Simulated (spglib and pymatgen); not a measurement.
Space group Cmcm (No. 63); a = 5.6159 Å, b = 8.3813 Å, c = 6.2391 Å, α = β = γ = 90.00°

```json
[
 {"atom": "Li", "site": "4c", "symmetry": "m2m", "x": "0.0000", "y": "0.1635", "z": "0.2500"},
 {"atom": "Fe", "site": "4b", "symmetry": "2/m..", "x": "0.0000", "y": "0.5000", "z": "0.0000"},
 {"atom": "P", "site": "4c", "symmetry": "m2m", "x": "0.0000", "y": "0.1506", "z": "0.7500"},
 {"atom": "O", "site": "8f", "symmetry": "m..", "x": "0.0000", "y": "0.7457", "z": "0.0462"},
 {"atom": "O", "site": "8g", "symmetry": "..m", "x": "0.2773", "y": "0.4635", "z": "0.2500"}
]
```

List the spots of the zero-order Laue zone for the beam along [211].

one of each Friedel pair, out to 0.97 1/Å (kinematic intensities, thin crystal, no double diffraction; above 0.5 % of the strongest):

```csv
hkl,g (1/Å),d (Å),I (%)
1 -1 -1,0.268,3.736,72
1 1 -3,0.526,1.900,1.7
2 -2 -2,0.535,1.868,100
2 -4 0,0.595,1.679,24
2 0 -4,0.733,1.364,54
1 -5 3,0.787,1.271,25
0 4 -4,0.799,1.251,40
3 -3 -3,0.803,1.245,7.4
3 -5 -1,0.817,1.224,9.1
1 3 -5,0.896,1.117,5.6
3 -1 -5,0.970,1.030,17
```

Coordinates from mp-18951 of the Materials Project (computed, not measured). Worked out with spglib and pymatgen to 0.01 Å.
